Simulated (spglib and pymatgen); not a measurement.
Space group Cmcm (No. 63); a = 4.424 Å, b = 10.126 Å, c = 6.559 Å, α = β = γ = 90.00°

```json
[
 {"atom": "Tb", "site": "4c", "symmetry": "m2m", "x": "0.0000", "y": "0.0892", "z": "0.2500"},
 {"atom": "Ga", "site": "8f", "symmetry": "m..", "x": "0.0000", "y": "0.3728", "z": "0.0550"},
 {"atom": "Pd", "site": "4c", "symmetry": "m2m", "x": "0.0000", "y": "0.2004", "z": "0.7500"}
]
```

Task: List all atoms of the conventional cell.

Result: 16 atoms, in fractional coordinates:

| atom | x | y | z |
|---|---|---|---|
| Tb | 0.0000 | 0.0892 | 0.2500 |
| Tb | 0.0000 | 0.9108 | 0.7500 |
| Tb | 0.5000 | 0.4108 | 0.7500 |
| Tb | 0.5000 | 0.5892 | 0.2500 |
| Ga | 0.0000 | 0.3728 | 0.0550 |
| Ga | 0.0000 | 0.3728 | 0.4450 |
| Ga | 0.0000 | 0.6272 | 0.5550 |
| Ga | 0.0000 | 0.6272 | 0.9450 |
| Ga | 0.5000 | 0.1272 | 0.5550 |
| Ga | 0.5000 | 0.1272 | 0.9450 |
| Ga | 0.5000 | 0.8728 | 0.0550 |
| Ga | 0.5000 | 0.8728 | 0.4450 |
| Pd | 0.0000 | 0.2004 | 0.7500 |
| Pd | 0.0000 | 0.7996 | 0.2500 |
| Pd | 0.5000 | 0.2996 | 0.2500 |
| Pd | 0.5000 | 0.7004 | 0.7500 |

Coordinates from mp-972423 of the Materials Project (computed, not measured). By spglib and pymatgen, symprec 0.01 Å.
